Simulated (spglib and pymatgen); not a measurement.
Space group P4/mmm (No. 123); a = 4.0159 Å, b = 4.0159 Å, c = 5.4062 Å, α = 90.00°, β = 90.00°, γ = 90.00°

```csv
atom,site,symmetry,x,y,z
Pr,1a,4/mmm,0.0000,0.0000,0.0000
Cr,2e,mmm.,0.0000,0.5000,0.5000
Si,2h,4mm,0.5000,0.5000,0.2355
C,1b,4/mmm,0.0000,0.0000,0.5000
```

In the conventional cell, repeated periodically, the Cr atom at (0.0000, 0.5000, 0.5000) of the first cell is removed; no atom relaxes.

**Question.** Give the symmetry of the changed crystal and its independent sites.

**Answer.** Orthorhombic, point group mmm (order 8, from 16), Pearson symbol oP5. Geometry alone; nothing is said of energy. Sites in one of the equivalent settings:

Space group Pmmm (No. 47); a = 4.0159 Å, b = 4.0159 Å, c = 5.4062 Å, α = 90.00°, β = 90.00°, γ = 90.00°

```json
[
 {"atom": "Pr", "site": "1a", "symmetry": "mmm", "x": "0.0000", "y": "0.0000", "z": "0.0000"},
 {"atom": "Cr", "site": "1d", "symmetry": "mmm", "x": "0.5000", "y": "0.0000", "z": "0.5000"},
 {"atom": "Si", "site": "2t", "symmetry": "mm2", "x": "0.5000", "y": "0.5000", "z": "0.2355"},
 {"atom": "C", "site": "1c", "symmetry": "mmm", "x": "0.0000", "y": "0.0000", "z": "0.5000"}
]
```

Coordinates from mp-21402 of the Materials Project (computed, not measured). Worked out with spglib and pymatgen to 0.01 Å.
